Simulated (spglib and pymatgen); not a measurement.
```cif
data_Au4In2Lu4
_chemical_formula_sum 'Lu4 In2 Au4'
_space_group_name_H-M_alt 'P4/mbm'
_space_group_IT_number 127
_space_group_name_Hall '-P 4 2ab'
_cell_length_a 7.78915
_cell_length_b 7.78915
_cell_length_c 3.62157
_cell_angle_alpha 90.000
_cell_angle_beta 90.000
_cell_angle_gamma 90.000
loop_
_atom_site_label
_atom_site_type_symbol
_atom_site_symmetry_multiplicity
_atom_site_Wyckoff_symbol
_atom_site_fract_x
_atom_site_fract_y
_atom_site_fract_z
_atom_site_occupancy
Lu1 Lu 4 g 0.33133 0.16867 0.00000 1
In1 In 2 b 0.50000 0.50000 0.50000 1
Au1 Au 4 h 0.12932 0.37068 0.50000 1
```

Task: Decompose the zone-centre vibrations into irreducible representations and say which are IR or Raman active.

Result: Point group 4/mmm, 10 atoms in the primitive cell, 30 modes. Γ = 2A1g + 2A2g + 2B1g + 2B2g + 2Eg + A1u + 3A2u + 2B1u + 6Eu. Acoustic: A2u + Eu. IR active: 2A2u + 5Eu. Raman active: 2A1g + 2B1g + 2B2g + 2Eg. Silent: 2A2g + A1u + 2B1u. (Labels as in phonopy's character tables, standard setting.)

Task: Which tensor components does the point group allow?

Result: 
- Point group: 4/mmm
- Centre of inversion: yes
- Chiral (Sohncke) group: no
- Spontaneous polarisation: forbidden
- Dielectric tensor: 2 independent; non-zero ε11, ε22, ε33
- Piezoelectric tensor: all zero
- Elastic tensor: 6 independent; non-zero C11, C12, C13, C22, C23, C33, C44, C55, C66

(Cartesian frame: a along x, b in the xy plane; Voigt indices.)

Coordinates from mp-1095152 of the Materials Project (computed, not measured). Analysis: spglib and pymatgen, 0.01 Å.
